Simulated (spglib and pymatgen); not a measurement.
## MnBe3 in Pm-3m

```cif
data_Be3Mn
_chemical_formula_sum 'Be3 Mn1'
_space_group_name_H-M_alt 'Pm-3m'
_space_group_IT_number 221
_space_group_name_Hall '-P 4 2 3'
_cell_length_a 3.25174
_cell_length_b 3.25174
_cell_length_c 3.25174
_cell_angle_alpha 90.000
_cell_angle_beta 90.000
_cell_angle_gamma 90.000
loop_
_atom_site_label
_atom_site_type_symbol
_atom_site_symmetry_multiplicity
_atom_site_Wyckoff_symbol
_atom_site_fract_x
_atom_site_fract_y
_atom_site_fract_z
_atom_site_occupancy
Be1 Be 3 c 0.00000 0.50000 0.50000 1
Mn1 Mn 1 a 0.00000 0.00000 0.00000 1
```

### Question
Do the factor-group analysis of the Γ-point phonons.

### Answer
Point group m-3m, 4 atoms in the primitive cell, 12 modes. Γ = 3T1u + T2u. Acoustic: T1u. IR active: 2T1u. Raman active: none. Silent: T2u. (Labels as in phonopy's character tables, standard setting.)

Coordinates from mp-973292 of the Materials Project (computed, not measured). By spglib and pymatgen, symprec 0.01 Å.
